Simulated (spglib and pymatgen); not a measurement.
Simulated powder pattern, Cu Kα1, λ = 1.54056 Å (kinematic, ideal powder, no thermal factors, no anomalous dispersion; the 14 strongest lines at most, above 1 %, up to 2θ = 90°):

| 2θ (°) | I/Imax (%) |
|---|---|
| 20.33 | 33 |
| 21.08 | 100 |
| 22.80 | 11 |
| 26.23 | 22 |
| 27.17 | 61 |
| 30.82 | 28 |
| 31.57 | 59 |
| 32.12 | 20 |
| 33.34 | 20 |
| 33.41 | 29 |
| 35.62 | 13 |
| 35.83 | 14 |
| 42.66 | 12 |
| 42.91 | 19 |

Question: Which structure gives this pattern?
A. Tl2CS3, C2/c (No. 15), a = 11.2640 Å, b = 6.7902 Å, c = 9.5248 Å, α = γ = 90.00°, β = 117.21°
B. Tl4SiS4, Cc (No. 9), a = 12.7434 Å, b = 11.4233 Å, c = 7.6560 Å, α = γ = 90.00°, β = 113.69°
C. TlCr3S5, C2/m (No. 12), a = 19.5170 Å, b = 3.5034 Å, c = 12.0933 Å, α = γ = 90.00°, β = 122.40°
D. Tl2Sn2S5, C2/c (No. 15), a = 11.2465 Å, b = 7.8015 Å, c = 11.5812 Å, α = γ = 90.00°, β = 108.55°

Answer: A, Tl2CS3, C2/c (No. 15), a = 11.2640 Å, b = 6.7902 Å, c = 9.5248 Å, α = γ = 90.00°, β = 117.21°

Other candidates: Tl2Sn2S5, DFT-relaxed, Materials Project mp-7499; TlCr3S5, DFT-relaxed, Materials Project mp-542443; Tl4SiS4, DFT-relaxed, Materials Project mp-8479.

Structure: Materials Project mp-557251, relaxed with DFT. Worked out with spglib and pymatgen to 0.01 Å.
